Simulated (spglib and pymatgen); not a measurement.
Space group Pnma (No. 62); a = 6.959 Å, b = 4.457 Å, c = 7.672 Å, α = β = γ = 90.00°

```
atom  site  symmetry       x       y       z
----  ----  --------  ------  ------  ------
Y       4c       .m.  0.0284  0.2500  0.3172
Al      4c       .m.  0.1487  0.2500  0.9344
Pd      4c       .m.  0.2222  0.7500  0.1136
```

In the conventional cell, repeated periodically, the Pd atom at (0.2222, 0.7500, 0.1136) of the first cell is removed; no atom relaxes.

### Question
Which space group has the crystal after this change?

### Answer
Monoclinic, point group m (order 2, from 8), Pearson symbol mP11. Geometry alone; nothing is said of energy. Sites in one of the equivalent settings:

Space group Pm (No. 6); a = 6.9594 Å, b = 4.4567 Å, c = 7.6722 Å, α = β = γ = 90.00°

```json
[
 {"atom": "Y", "site": "1a", "symmetry": "m", "x": "0.0284", "y": "0.0000", "z": "0.3172"},
 {"atom": "Y", "site": "1b", "symmetry": "m", "x": "0.9716", "y": "0.5000", "z": "0.6828"},
 {"atom": "Y", "site": "1b", "symmetry": "m", "x": "0.4716", "y": "0.5000", "z": "0.8172"},
 {"atom": "Y", "site": "1a", "symmetry": "m", "x": "0.5284", "y": "0.0000", "z": "0.1828"},
 {"atom": "Al", "site": "1a", "symmetry": "m", "x": "0.1487", "y": "0.0000", "z": "0.9344"},
 {"atom": "Al", "site": "1b", "symmetry": "m", "x": "0.8513", "y": "0.5000", "z": "0.0656"},
 {"atom": "Al", "site": "1b", "symmetry": "m", "x": "0.3513", "y": "0.5000", "z": "0.4344"},
 {"atom": "Al", "site": "1a", "symmetry": "m", "x": "0.6487", "y": "0.0000", "z": "0.5656"},
 {"atom": "Pd", "site": "1a", "symmetry": "m", "x": "0.2778", "y": "0.0000", "z": "0.6136"},
 {"atom": "Pd", "site": "1b", "symmetry": "m", "x": "0.7222", "y": "0.5000", "z": "0.3864"},
 {"atom": "Pd", "site": "1a", "symmetry": "m", "x": "0.7778", "y": "0.0000", "z": "0.8864"}
]
```

The structure is the DFT-relaxed one (GGA, GGA+U or r2SCAN) of Materials Project entry mp-1095464. Analysis: spglib and pymatgen, 0.01 Å.
